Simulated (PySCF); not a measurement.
Gas-phase reaction: BH2Cl + H = BH2 + HCl

Computed with PySCF and rigid-rotor harmonic-oscillator thermochemistry at 1 bar. S°(298 K) at PBE0/def2-TZVP differs from the NASA 1993 table for BH2 (+14 J/mol/K); whether the harmonic model or the table's entry is off was not settled. † marks an energy on the PBE0/def2-TZVP geometry and frequencies; other levels use their own. MP2 freezes the core. Open shells (unrestricted): H (multiplicity 2), BH2 (multiplicity 2); the rest are closed-shell singlets. BH2Cl: computed as isolated molecules; such fragments, hydroxides, amides, oligomers or adducts are transient or little studied in the gas. MP2 isn't extrapolated to the basis-set limit; its ΔH°(298 K) is 120.0 kJ in def2-SVP and 105.3 kJ in def2-TZVPP. The harmonic model lacks anharmonicity and excited electronic states, which grow with temperature; levels with a mode under 35 cm⁻¹ are left out.

ΔH° and ΔS° at 298 K: HF/def2-TZVP† 85 kJ, 32 J/K; MP2/def2-TZVPP† 105 kJ, 32 J/K; PBE/def2-TZVP† 104 kJ, 32 J/K; PBE0/def2-TZVP 100 kJ, 32 J/K.

Task: With the heat capacities included, give log10 K (1 bar) at 1200, 1400, 1600, 1800, 2000 K from HF/def2-TZVP†, MP2/def2-TZVPP†, PBE/def2-TZVP†, PBE0/def2-TZVP.

Result: 
| T (K) | HF/def2-TZVP† | MP2/def2-TZVPP† | PBE/def2-TZVP† | PBE0/def2-TZVP |
|---|---|---|---|---|
| 1200 | -2.2 | -3.1 | -3.0 | -2.8 |
| 1400 | -1.7 | -2.5 | -2.4 | -2.3 |
| 1600 | -1.3 | -2.0 | -2.0 | -1.8 |
| 1800 | -1.1 | -1.7 | -1.6 | -1.5 |
| 2000 | -0.9 | -1.4 | -1.4 | -1.3 |
